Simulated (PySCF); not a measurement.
Gas-phase reaction: 2 SnH3Cl + H2 → 2 SnH4 + Cl2

Computed with PySCF (xtb for GFN2) and rigid-rotor harmonic-oscillator thermochemistry at 1 bar. † marks an energy on the PBE0/def2-TZVP geometry and frequencies; other levels use their own. All species are closed-shell singlets. Sn: scalar-relativistic def2 core potential, no spin-orbit coupling. SnH3Cl: computed as isolated molecules; such fragments, hydroxides, amides, oligomers or adducts are transient or little studied in the gas. The harmonic model lacks anharmonicity and excited electronic states, which grow with temperature; levels with a mode under 35 cm⁻¹ are left out.

```csv
level,"ΔE electronic, kJ","ΔH°(298 K), kJ","ΔS°(298 K), J/K","ΔG°(1600 K), kJ"
GFN2-xTB,200,212,-10,247
PBE/def2-TZVP†,311,310,-3,327
PBE0/def2-QZVP†,323,321,-3,339
LDA/def2-TZVP†,298,297,-3,315
ωB97M-V/def2-TZVP†,328,326,-3,344
ωB97X-V/def2-TZVP†,332,330,-3,348
```
ΔH° is lowest at GFN2-xTB and highest at ωB97X-V/def2-TZVP†. No reference value is set beside these.
